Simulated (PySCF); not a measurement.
Gas-phase reaction: BCl2 + 2 BH2 ⇌ 2 BH2Cl + B

Computed with PySCF (xtb for GFN2) and rigid-rotor harmonic-oscillator thermochemistry at 1 bar. † marks an energy on the PBE0/def2-TZVP geometry and frequencies; other levels use their own. MP2 freezes the core. 6-31G* has spherical d functions here. Open shells (unrestricted): BCl2 (multiplicity 2), BH2 (multiplicity 2), B (multiplicity 2); the rest are closed-shell singlets. GFN2 has no spin-polarisation term. Spin-orbit splitting is ignored; it lowers the true energy and changes the entropy of B. B3LYP is the form with VWN-RPA correlation. BH2Cl: computed as isolated molecules; such fragments, hydroxides, amides, oligomers or adducts are transient or little studied in the gas. MP2 isn't extrapolated to the basis-set limit.

```tsv
level	ΔH°(298 K), kJ
B3LYP/6-31G*	[?]
BLYP/def2-TZVP†	[?]
GFN2-xTB	-82
HF/def2-TZVP†	-130
M06-2X/def2-TZVP†	-180
MP2/def2-TZVPP†	[?]
PBE0/def2-TZVP	[?]
r2SCAN/def2-TZVP†	-137
```

Q: Complete the blanks.

A: 
- B3LYP/6-31G*, ΔH°(298 K), kJ: -188
- BLYP/def2-TZVP†, ΔH°(298 K), kJ: -174
- MP2/def2-TZVPP†, ΔH°(298 K), kJ: -186
- PBE0/def2-TZVP, ΔH°(298 K), kJ: -161
